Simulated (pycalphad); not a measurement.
An equivalent pycalphad script:

```python
from pycalphad import Database, equilibrium, calculate, variables as v
import numpy as np
db = Database('COST507.tdb')
comps = ['AL', 'CR', 'VA']
phases = ['AL11CR2', 'AL13CR2', 'AL4CR', 'AL8CR5_H', 'AL8CR5_L', 'AL9CR4_H', 'AL9CR4_L', 'ALCR2', 'BCC_A2', 'FCC_A1', 'LIQUID']
eq = equilibrium(db, comps, phases, {v.X('CR'): 0.794, v.T: np.arange(2400, 499, -50), v.P: 101325, v.N: 1}, output=['HM', 'SM'])
```

CALPHAD calculation (pycalphad, COST 507 light-alloy database (1999)), 1 atm. The database dates from 1999; later assessments differ in places, in temperatures and in the compounds included. Amounts are mole fractions of atoms. Diffusion is slow at the low end, where real alloys seldom reach equilibrium.

Results at three of the temperatures:

```
T = 1550.00 K, P = 101325 Pa, N = 1 mol of atoms
G = -86176 J/mol, H = 32259 J/mol, S = 76.41 J/(mol K)  (SER reference)
chemical potentials (J/mol): Al -122890, Cr -76651
phase             fraction      x(Al)      x(Cr)
BCC_A2              1.0000     0.2060     0.7940
```

```
T = 1350.00 K, P = 101325 Pa, N = 1 mol of atoms
G = -71418 J/mol, H = 24606 J/mol, S = 71.13 J/(mol K)  (SER reference)
chemical potentials (J/mol): Al -105733, Cr -62515
phase             fraction      x(Al)      x(Cr)
BCC_A2              1.0000     0.2060     0.7940
```

```
T = 1200.00 K, P = 101325 Pa, N = 1 mol of atoms
G = -61058 J/mol, H = 19295 J/mol, S = 66.96 J/(mol K)  (SER reference)
chemical potentials (J/mol): Al -93478, Cr -52647
phase             fraction      x(Al)      x(Cr)
BCC_A2              1.0000     0.2060     0.7940
```

Changes of the phase set, refined by bisection:

```csv
T (°C),phases above,phases below
1836.0,liquid,bcc + liquid
1762.5,bcc + liquid,bcc
328.2,bcc,ALCR2 + bcc
```

Database names, with the compositions (at.%) that they take in these runs: ALCR2: Cr 67 Al 33. BCC_A2 is bcc.
